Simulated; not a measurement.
## (C≡C)3 chain with acetylide ends, between Na atomic chains

Aim: how well does this molecule conduct, and through which levels?

Calculated with an electronic-structure code; DFT PBE, plane waves, PAW; relaxation of a junction, electrodes held but for their tips, in the first sound run; inputs show where later runs differ.

## 1. Set-up

The cell holds 22 atoms: 12 Na and 10 C. Its edges and angles: a = 7.000 Å, b = 7.000 Å, c = 53.680 Å, α = 90.0°, β = 90.0°, γ = 90.0°. Electrodes: Na atomic chain; the apex atoms were set 16.830 Å apart; the free molecule is C#CC#CC#CC#CC#C. Regions: lower lead, 6 atoms (6 Na); bridge, 10 atoms (10 C); upper lead, 6 atoms (6 Na). Vacuum lies along a and b. The structure is stacked along c, and the current runs across the ab planes.

## 2. Relaxation of the scattering region

The bridge and the electrodes' tips relax, while 8 atoms stay at the lead's spacing, so that the ends still repeat as a lead. A lower cutoff serves here, since only the geometry is wanted.

File input.yaml:

```yaml
crystal:
  lattice:
    - [7.0, 0.0, 0.0]
    - [0.0, 7.0, 0.0]
    - [0.0, 0.0, 53.6804428672]
  atoms:
    - { symbol: Na, position: [0.499999839, 0.500000031, 0.0] }
    - { symbol: Na, position: [0.499999839, 0.500000031, 0.062406341] }
    - { symbol: Na, position: [0.499999839, 0.500000031, 0.124812681] }
    - { symbol: Na, position: [0.499999839, 0.500000031, 0.187219022] }
    - { symbol: Na, position: [0.499999839, 0.500000031, 0.249625362] }
    - { symbol: Na, position: [0.499999839, 0.500000031, 0.312031703] }
    - { symbol: C, position: [0.499999972, 0.499999993, 0.355535442] }
    - { symbol: C, position: [0.500000037, 0.49999999, 0.377890443] }
    - { symbol: C, position: [0.500000108, 0.499999997, 0.406578679] }
    - { symbol: C, position: [0.500000145, 0.499999997, 0.428933856] }
    - { symbol: C, position: [0.500000161, 0.499999989, 0.45761934] }
    - { symbol: C, position: [0.50000015, 0.499999982, 0.479974319] }
    - { symbol: C, position: [0.500000112, 0.499999974, 0.508659803] }
    - { symbol: C, position: [0.500000069, 0.499999969, 0.53101498] }
    - { symbol: C, position: [0.500000002, 0.499999973, 0.559703216] }
    - { symbol: C, position: [0.499999945, 0.499999992, 0.582058217] }
    - { symbol: Na, position: [0.499999839, 0.500000031, 0.625561957] }
    - { symbol: Na, position: [0.499999839, 0.500000031, 0.687968297] }
    - { symbol: Na, position: [0.499999839, 0.500000031, 0.750374638] }
    - { symbol: Na, position: [0.499999839, 0.500000031, 0.812780978] }
    - { symbol: Na, position: [0.499999839, 0.500000031, 0.875187319] }
    - { symbol: Na, position: [0.499999839, 0.500000031, 0.937593659] }
kpoints:
  mp_grid: { grid: [1, 1, 1] }
scf:
  occupations: { method: fermi_dirac, width: 0.1 }
hamiltonian:
  xc: pbe
relax:
  constraints: [{ sites: [0, 1, 2, 3, 18, 19, 20, 21] }]
  f_tol: 0.07
  max_steps: 30
basis:
  ecutwfc: "340 eV"
```

Command:

```console
$ dft run input.yaml --threads 8 --pin off --max-ram 16384MiB --backend cpu --events-out ev --progress --plain --runs-dir out
```

Numbers of over 12 decimals in the logs are rounded to 6 here.

Output:

```text
Warning: the atoms were moved onto the symmetric positions of the space group found under crystal.symmetry.tolerance 1.0e-5 (fractional; no operation is sought that the atoms, as they stand in a round, miss by more than twice it, and no atom is moved by as much as it), and the run uses the moved positions. Before a round's move an operation carried an atom to 3.05e-6 Å from where it should land, the largest such dist [...]
Warning: basis.ecutwfc = 340 eV is below the records' recommended 420 eV, and the density's cutoff is lower with it unless basis.ecutrho_ratio is high enough to keep the records' density cutoff: compare with a run at a higher cutoff
Engine: dft, aarch64-unknown-linux-gnu
Pseudopotentials: kind: paw
Pseudopotential: Na, paw, valence charge 9, recommended cutoff 420 eV (normal), Na.paw
Pseudopotential: C, paw, valence charge 4, recommended cutoff 420 eV (normal), C.paw
Functional definition: PBE
  parameter kappa = 0.804
  parameter beta = 0.066725
  exchange = pbe_x(kappa = kappa, mu = beta*pi^2/3)
  correlation = pbe_c(beta = beta)
Crystal: 22 atoms, lattice volume = 2630.342 Å³
Basis set: ecut = 340 eV, 37525 PW (Γ), exchange–correlation on 90×90×648 points (8 copies of the dense FFT grid, shifted against one another)
Bands: 96, of which v1, the nominal top of the filled ones, is band 74 counted from 1 (73 counted from 0)
Symmetry: 16 space group operations
Space group: P4/mmm (ITA 123), of the structure as read, at distance tolerance 1.4e-4 Å
k-points: 1
Non-local potential: Na, projectors of the file, l = 0: 3, l = 1: 2, l = 2: 1
Non-local potential: C, projectors of the file, l = 0: 2, l = 1: 2, l = 2: 1
PAW form: soft (Blöchl's): semilocal exchange-correlation on the pseudo side does not see the compensation charge
PAW one-centre angular grid: Na, 110 points (default); XC on 64 Gauss nodes
PAW one-centre angular grid: C, 110 points (default); XC on 64 Gauss nodes
Initial density: superposition of atomic densities (neutral atoms: chi_scale 0, normalization atom), corrected by the library's trained network
Initial wavefunctions: pseudopotential atomic-orbital guess
Functional: x = pbe(κ = 0.804, μ = 0.219515), c = pbe(β = 0.066725)
SCF iter   1: F=—  HF=-20327.400720 eV  |F-HF|=—  |Δ(HF+E_count)|=         —  Δρ=4.04e-3  dr2=2.01e1  ethr=1.77e-3  ⟨swp⟩=22.0  Hψ=714  notcnv=0
preconditioner: auto → LDOS  [insulator: Δε(μ)=0.270 eV  Ē_g=4.576 eV  σ=0.100 eV  W_gap=0.59  n_scr=204 (ndim 8)  ℏωp=4.2 eV  f_vac=0.593  D(μ)=7.41/eV (n_scr^D=12)  ε∞_Penn≈1.9  β→1.0]
SCF iter   2: F=—  HF=-20348.034481 eV  |F-HF|=—  |Δ(HF+E_count)|=    2.06e1  Δρ=3.23e-2  dr2=1.10e3  ethr=1.77e-3  ⟨swp⟩=10.0  Hψ=336  notcnv=0  defer=2  recentre
SCF iter   3: F=—  HF=-20327.144979 eV  |F-HF|=—  |Δ(HF+E_count)|=    2.09e1  Δρ=3.70e-3  dr2=1.73e1  ethr=1.77e-3  ⟨swp⟩=7.0  Hψ=211  notcnv=0
SCF iter   4: F=—  HF=-20326.747275 eV  |F-HF|=—  |Δ(HF+E_count)|=   3.98e-1  Δρ=2.88e-3  dr2=1.17e1  ethr=1.77e-3  ⟨swp⟩=1.0  Hψ=111  notcnv=0
SCF iter   5: F=—  HF=-20326.268794 eV  |F-HF|=—  |Δ(HF+E_count)|=   4.78e-1  Δρ=1.32e-3  dr2=1.52e0  ethr=1.77e-3  ⟨swp⟩=8.0  Hψ=166  notcnv=0  defer=1
SCF iter   6: F=—  HF=-20326.227250 eV  |F-HF|=—  |Δ(HF+E_count)|=   4.15e-2  Δρ=1.16e-3  dr2=7.35e-1  ethr=1.03e-3  ⟨swp⟩=3.0  Hψ=115  notcnv=0  defer=3
SCF iter   7: F=—  HF=-20326.224391 eV  |F-HF|=—  |Δ(HF+E_count)|=   2.86e-3  Δρ=1.69e-3  dr2=8.38e-1  ethr=4.97e-4  ⟨swp⟩=5.0  Hψ=147  notcnv=0  defer=3
SCF iter   8: F=—  HF=-20326.217429 eV  |F-HF|=—  |Δ(HF+E_count)|=   6.96e-3  Δρ=1.29e-3  dr2=9.62e-1  ethr=4.97e-4  ⟨swp⟩=3.0  Hψ=113  notcnv=0  defer=2
SCF iter   9: F=—  HF=-20326.198393 eV  |F-HF|=—  |Δ(HF+E_count)|=   1.90e-2  Δρ=6.38e-4  dr2=1.32e-1  ethr=4.97e-4  ⟨swp⟩=1.0  Hψ=94  notcnv=0  defer=2
SCF iter  10: F=—  HF=-20326.196052 eV  |F-HF|=—  |Δ(HF+E_count)|=   2.34e-3  Δρ=2.99e-4  dr2=5.24e-2  ethr=8.89e-5  ⟨swp⟩=1.0  Hψ=94  notcnv=0  defer=2
SCF iter  11: F=—  HF=-20326.194075 eV  |F-HF|=—  |Δ(HF+E_count)|=   1.98e-3  Δρ=1.10e-4  dr2=3.57e-3  ethr=3.54e-5  ⟨swp⟩=1.0  Hψ=96  notcnv=0  defer=2
SCF iter  12: F=—  HF=-20326.193968 eV  |F-HF|=—  |Δ(HF+E_count)|=   1.07e-4  Δρ=1.97e-5  dr2=9.27e-5  ethr=2.41e-6  ⟨swp⟩=2.0  Hψ=114  notcnv=0  defer=2
SCF iter  13: F=-20326.193958 eV  HF=-20326.193969 eV  |F-HF|=1.10e-5  |Δ(HF+E_count)|=   7.70e-7  Δρ=9.59e-6  dr2=1.30e-5  ethr=6.26e-8  ⟨swp⟩=5.0  Hψ=215  notcnv=0
SCF 1 converged in 13 iterations: F = -20326.193958 eV  dr2 = 1.30e-5
  greatest PAW one-centre occupation: 1.000 electrons in one spin orbital (limit 2), on the Na atom at site 17 (counted from 0), in its partial waves of l = 0
relax step   1: F+E_penalty+E_count = -20326.19395797 eV  Δ(F+E_penalty+E_count) = +0.000e0 eV  max|allowed force component| = 9.315e0 eV/Å  Δτ_max = 0.0000 Å  (13 SCF iters, dr2 threshold 1.00e-4 eV, accepted)
Initial density: handed on by an earlier stage of this run
Initial wavefunctions: those handed on with the density
SCF iter   1: F=—  HF=-20330.185119 eV  |F-HF|=—  |Δ(HF+E_count)|=         —  Δρ=1.48e-2  dr2=2.82e1  ethr=3.10e-3  ⟨swp⟩=5.0  Hψ=261  notcnv=0
preconditioner: auto → LDOS  [metal: Δε(μ)=0.181 eV  Ē_g=3.827 eV  σ=0.100 eV  W_gap=0.37  n_scr=204 (ndim 8)  ℏωp=4.2 eV  f_vac=0.557  D(μ)=15.79/eV (n_scr^D=52)  β→1.0]
SCF iter   2: F=—  HF=-20328.705915 eV  |F-HF|=—  |Δ(HF+E_count)|=    1.48e0  Δρ=4.88e-3  dr2=5.63e-1  ethr=3.10e-3  ⟨swp⟩=4.0  Hψ=162  notcnv=0
SCF iter   3: F=—  HF=-20328.745300 eV  |F-HF|=—  |Δ(HF+E_count)|=   3.94e-2  Δρ=2.22e-3  dr2=2.55e-1  ethr=3.80e-4  ⟨swp⟩=3.0  Hψ=148  notcnv=0
SCF iter   4: F=—  HF=-20328.717118 eV  |F-HF|=—  |Δ(HF+E_count)|=   2.82e-2  Δρ=6.38e-4  dr2=1.29e-2  ethr=1.72e-4  ⟨swp⟩=2.0  Hψ=155  notcnv=0  defer=1
SCF iter   5: F=—  HF=-20328.725063 eV  |F-HF|=—  |Δ(HF+E_count)|=   7.94e-3  Δρ=1.77e-4  dr2=3.25e-3  ethr=8.75e-6  ⟨swp⟩=2.0  Hψ=139  notcnv=0  defer=1
SCF iter   6: F=—  HF=-20328.725037 eV  |F-HF|=—  |Δ(HF+E_count)|=   2.53e-5  Δρ=7.94e-5  dr2=7.24e-4  ethr=2.19e-6  ⟨swp⟩=2.0  Hψ=107  notcnv=0  defer=1
SCF iter   7: F=-20328.724905 eV  HF=-20328.724972 eV  |F-HF|=6.70e-5  |Δ(HF+E_count)|=   6.56e-5  Δρ=2.84e-5  dr2=8.12e-5  ethr=6.76e-8  ⟨swp⟩=4.0  Hψ=316  notcnv=0
SCF 2 converged in 7 iterations: F = -20328.724905 eV  dr2 = 8.12e-5
relax step   2: F+E_penalty+E_count = -20328.72490457 eV  Δ(F+E_penalty+E_count) = -2.531e0 eV  max|allowed force component| = 4.281e0 eV/Å  Δτ_max = 0.1943 Å  (7 SCF iters, dr2 threshold 1.00e-4 eV, accepted)
SCF iter   1: F=—  HF=-20330.816728 eV  |F-HF|=—  |Δ(HF+E_count)|=         —  Δρ=1.49e-2  dr2=2.38e1  ethr=3.10e-3  ⟨swp⟩=4.0  Hψ=244  notcnv=0
preconditioner: auto → LDOS  [metal: Δε(μ)=0.162 eV  Ē_g=4.148 eV  σ=0.100 eV  W_gap=0.34  n_scr=204 (ndim 8)  ℏωp=4.2 eV  f_vac=0.557  D(μ)=16.03/eV (n_scr^D=52)  β→1.0]
SCF iter   2: F=—  HF=-20329.446989 eV  |F-HF|=—  |Δ(HF+E_count)|=    1.37e0  Δρ=6.06e-3  dr2=9.71e-1  ethr=3.10e-3  ⟨swp⟩=4.0  Hψ=197  notcnv=0
SCF iter   3: F=—  HF=-20329.479055 eV  |F-HF|=—  |Δ(HF+E_count)|=   3.21e-2  Δρ=3.44e-3  dr2=6.24e-1  ethr=6.56e-4  ⟨swp⟩=3.0  Hψ=149  notcnv=0
SCF iter   4: F=—  HF=-20329.382739 eV  |F-HF|=—  |Δ(HF+E_count)|=   9.63e-2  Δρ=1.26e-3  dr2=4.96e-2  ethr=4.22e-4  ⟨swp⟩=2.0  Hψ=143  notcnv=0
SCF iter   5: F=—  HF=-20329.406954 eV  |F-HF|=—  |Δ(HF+E_count)|=   2.42e-2  Δρ=2.28e-4  dr2=4.08e-3  ethr=3.35e-5  ⟨swp⟩=3.0  Hψ=143  notcnv=0
SCF iter   6: F=—  HF=-20329.406748 eV  |F-HF|=—  |Δ(HF+E_count)|=   2.06e-4  Δρ=1.09e-4  dr2=1.43e-3  ethr=2.76e-6  ⟨swp⟩=2.0  Hψ=117  notcnv=0  defer=1
SCF iter   7: F=—  HF=-20329.406730 eV  |F-HF|=—  |Δ(HF+E_count)|=   1.81e-5  Δρ=5.04e-5  dr2=2.37e-4  ethr=9.64e-7  ⟨swp⟩=2.0  Hψ=119  notcnv=0  defer=1
SCF iter   8: F=-20329.406710 eV  HF=-20329.406722 eV  |F-HF|=1.16e-5  |Δ(HF+E_count)|=   8.25e-6  Δρ=1.11e-5  dr2=1.65e-5  ethr=6.76e-8  ⟨swp⟩=4.0  Hψ=270  notcnv=0
SCF 3 converged in 8 iterations: F = -20329.406710 eV  dr2 = 1.65e-5
  greatest PAW one-centre occupation: 1.000 electrons in one spin orbital (limit 2), on the Na atom at site 4 (counted from 0), in its partial waves of l = 0
relax step   3: F+E_penalty+E_count = -20329.40670998 eV  Δ(F+E_penalty+E_count) = -6.818e-1 eV  max|allowed force component| = 1.819e0 eV/Å  Δτ_max = 0.1950 Å  (8 SCF iters, dr2 threshold 1.00e-4 eV, accepted)
[...]
relax step   4: F+E_penalty+E_count = -20329.51034475 eV  Δ(F+E_penalty+E_count) = -1.036e-1 eV  max|allowed force component| = 6.497e-1 eV/Å  Δτ_max = 0.0633 Å  (6 SCF iters, dr2 threshold 1.00e-4 eV, accepted)
[...]
relax step   5: F+E_penalty+E_count = -20329.51996778 eV  Δ(F+E_penalty+E_count) = -9.623e-3 eV  max|allowed force component| = 6.893e-2 eV/Å  Δτ_max = 0.0138 Å  (5 SCF iters, dr2 threshold 5.39e-5 eV, accepted)
[...]
relax step   6: F+E_penalty+E_count = -20329.51998320 eV  Δ(F+E_penalty+E_count) = -1.542e-5 eV  max|allowed force component| = 6.881e-2 eV/Å  Δτ_max = 0.0000 Å  (5 SCF iters, accepted)
SCF iter   1: F=—  HF=-20329.525461 eV  |F-HF|=—  |Δ(HF+E_count)|=         —  Δρ=2.92e-4  dr2=9.69e-3  ethr=1.30e-3  ⟨swp⟩=3.0  Hψ=153  notcnv=0  defer=1
preconditioner: auto → LDOS  [metal: Δε(μ)=0.233 eV  Ē_g=4.198 eV  σ=0.100 eV  W_gap=0.48  n_scr=204 (ndim 8)  ℏωp=4.2 eV  f_vac=0.555  D(μ)=12.31/eV (n_scr^D=26)  β→1.0]
SCF iter   2: F=—  HF=-20329.524637 eV  |F-HF|=—  |Δ(HF+E_count)|=   8.24e-4  Δρ=9.38e-5  dr2=7.42e-4  ethr=6.55e-6  ⟨swp⟩=2.0  Hψ=132  notcnv=0  defer=1
SCF iter   3: F=—  HF=-20329.524667 eV  |F-HF|=—  |Δ(HF+E_count)|=   3.02e-5  Δρ=3.50e-5  dr2=8.87e-5  ethr=5.01e-7  ⟨swp⟩=2.0  Hψ=121  notcnv=0  defer=1
SCF iter   4: F=—  HF=-20329.524201 eV  |F-HF|=—  |Δ(HF+E_count)|=   4.66e-4  Δρ=9.76e-6  dr2=1.24e-5  ethr=5.99e-8  ⟨swp⟩=2.0  Hψ=123  notcnv=0  defer=1
SCF iter   5: F=—  HF=-20329.524201 eV  |F-HF|=—  |Δ(HF+E_count)|=   1.79e-7  Δρ=4.15e-6  dr2=1.37e-6  ethr=8.41e-9  ⟨swp⟩=2.0  Hψ=106  notcnv=0  defer=1
SCF iter   6: F=—  HF=-20329.524201 eV  |F-HF|=—  |Δ(HF+E_count)|=   2.15e-7  Δρ=1.55e-6  dr2=2.53e-7  ethr=9.25e-10  ⟨swp⟩=2.0  Hψ=118  notcnv=0  defer=1
SCF iter   7: F=-20329.524201 eV  HF=-20329.524201 eV  |F-HF|=2.94e-9  |Δ(HF+E_count)|=   1.71e-8  Δρ=3.99e-7  dr2=9.66e-9  ethr=6.76e-11  ⟨swp⟩=5.0  Hψ=278  notcnv=0
SCF 7 converged in 7 iterations: F = -20329.524201 eV  dr2 = 9.66e-9
relax step   7: F+E_penalty+E_count = -20329.52420138 eV  Δ(F+E_penalty+E_count) = -4.218e-3 eV  max|allowed force component| = 6.428e-2 eV/Å  Δτ_max = 0.0315 Å  (7 SCF iters, accepted)
SCF converged after 7 iterations
Free energy (F): -20329.524201 eV
Harris-Foulkes:  -20329.524201 eV  (|F-HF|=2.94e-9)
Internal energy: -20329.110624 eV  (E = F + TS)
E sigma→0 (E₀):  -20329.317413 eV
Entropy (-TS):   -0.413578 eV (-18.799 meV/atom)
Fermi energy:    -2.643542 eV
--- Per-component energies (eV) ---
  E_band       = -3777.376161
  E_kinetic    = 2311.338002
  E_local      = -27765.590400  (includes V_loc(G=0)·N_el)
  E_nonlocal   = 1655.786514
  E_hartree    = 10861.228864
  E_xc         = -917.398799
  E_vxc        = -1154.126491  (∫ρ·V_xc dr)
  E_paw        = -4150.335701  (= ΣΔE_a)
  E_vpaw       = -547.241864  (= ΣTr[D̂ρ^β])
  E_aug_tail   = -0.000189  (compensation charges beyond the density's cutoff)
  E_ewald      = -2324.138915
  E_smearing   = -0.413578  (= −TS)
  E_closure    = -0.000000  (closes the sum)
  Σ components = -20329.524201   (vs F -20329.524201, Δ=0.00e0)
--- Forces (eV/Å), atoms counted from 1 ---
  atom   1  Na     0.00000000     0.00000000    -0.00357633
  atom   2  Na     0.00000000     0.00000000     0.00785818
  atom   3  Na     0.00000000     0.00000000    -0.01919465
  atom   4  Na     0.00000000    -0.00000000     0.06912657
  atom   5  Na     0.00000000    -0.00000000    -0.04308782
  atom   6  Na     0.00000000    -0.00000000     0.02158578
  atom   7  C      0.00000000    -0.00000000    -0.06428234
  atom   8  C     -0.00000000    -0.00000000     0.03427125
  atom   9  C     -0.00000000     0.00000000     0.01648339
  atom  10  C      0.00000000     0.00000000    -0.00159058
  atom  11  C     -0.00000000     0.00000000     0.00931524
  atom  12  C     -0.00000000     0.00000000    -0.00931524
  atom  13  C      0.00000000     0.00000000     0.00159058
  atom  14  C     -0.00000000     0.00000000    -0.01648339
  atom  15  C     -0.00000000     0.00000000    -0.03427125
  atom  16  C      0.00000000    -0.00000000     0.06428234
  atom  17  Na     0.00000000    -0.00000000    -0.02158578
  atom  18  Na     0.00000000    -0.00000000     0.04308782
  atom  19  Na     0.00000000    -0.00000000    -0.06912657
  atom  20  Na     0.00000000     0.00000000     0.01919465
  atom  21  Na     0.00000000     0.00000000    -0.00785818
  atom  22  Na     0.00000000     0.00000000     0.00357633
  max |Σ_I F_I| component: 1.34e-17 eV/Å
--- Relaxed structure (7 steps of the walk, 7 accepted, 0 SCFs on fresh bases) ---
  F+E_penalty+E_count = -20329.52420138 eV   max|allowed force component| = 6.428e-2 eV/Å
  atoms:
    - { symbol: Na, position: [0.5, 0.5, 1.363636225717749e-10] }
    - { symbol: Na, position: [0.5, 0.5, 0.062406] }
    - { symbol: Na, position: [0.5, 0.5, 0.124813] }
    - { symbol: Na, position: [0.5, 0.5, 0.187219] }
    - { symbol: Na, position: [0.5, 0.5, 0.250233] }
    - { symbol: Na, position: [0.5, 0.5, 0.318782] }
    - { symbol: C, position: [0.5, 0.5, 0.361074] }
    - { symbol: C, position: [0.5, 0.5, 0.384451] }
    - { symbol: C, position: [0.5, 0.5, 0.409269] }
    - { symbol: C, position: [0.5, 0.5, 0.432568] }
    - { symbol: C, position: [0.5, 0.5, 0.457119] }
    - { symbol: C, position: [0.5, 0.5, 0.480475] }
    - { symbol: C, position: [0.5, 0.5, 0.505026] }
    - { symbol: C, position: [0.5, 0.5, 0.528325] }
    - { symbol: C, position: [0.5, 0.5, 0.553142] }
    - { symbol: C, position: [0.5, 0.5, 0.576520] }
    - { symbol: Na, position: [0.5, 0.5, 0.618812] }
    - { symbol: Na, position: [0.5, 0.5, 0.687360] }
    - { symbol: Na, position: [0.5, 0.5, 0.750375] }
    - { symbol: Na, position: [0.5, 0.5, 0.812781] }
    - { symbol: Na, position: [0.5, 0.5, 0.875187] }
    - { symbol: Na, position: [0.5, 0.5, 0.937594] }
```

The job ended after 13 s (8 threads of Arm Neoverse V2, shared host; peak memory 1.2 GiB; 87 s of CPU time).

Relaxation path:

```
step  energy less that of the first step (eV)  largest force component (eV/Å)
   1                                   0.0000                          9.3148
   2                                  -2.5309                          4.2813
   3                                  -3.2128                          1.8189
   4                                  -3.3164                          0.6497
   5                                  -3.3260                          0.0689
   6                                  -3.3260                          0.0688
   7                                  -3.3302                          0.0643
```

Forces are held to the 16 operations that the run works with; a distortion that breaks them can't arise in this run.

The atoms that moved most (Å):

```
atom     dx     dy      dz  length
Na17  0.000  0.000  -0.362   0.362
 Na6  0.000  0.000   0.362   0.362
  C8  0.000  0.000   0.352   0.352
 C15  0.000  0.000  -0.352   0.352
  C7  0.000  0.000   0.297   0.297
 C16  0.000  0.000  -0.297   0.297
 C10  0.000  0.000   0.195   0.195
 C13  0.000  0.000  -0.195   0.195
```

Numbers from this step:

| Quantity | Value |
| --- | --- |
| energy at zero smearing | -20329.3174 eV |

The largest force component on a free atom ends at 0.064 eV/Å, under the limit of 0.07. The apex atoms end 16.11 Å apart, and their nearest bridge atoms lie at 2.27 Å (Na–C) and 2.27 Å (Na–C).

(Part 1 of 3 ends here.)

[Logs are printed without paths, hosts, clocks, repeated set-up lines and the standing remarks that a program may print on its own settings, such as how far it seeks lower states.]

[Hosts, paths, dates, database ids (printed as entryN), source tags and the programs' standing remarks are cut or masked in the printed files.]
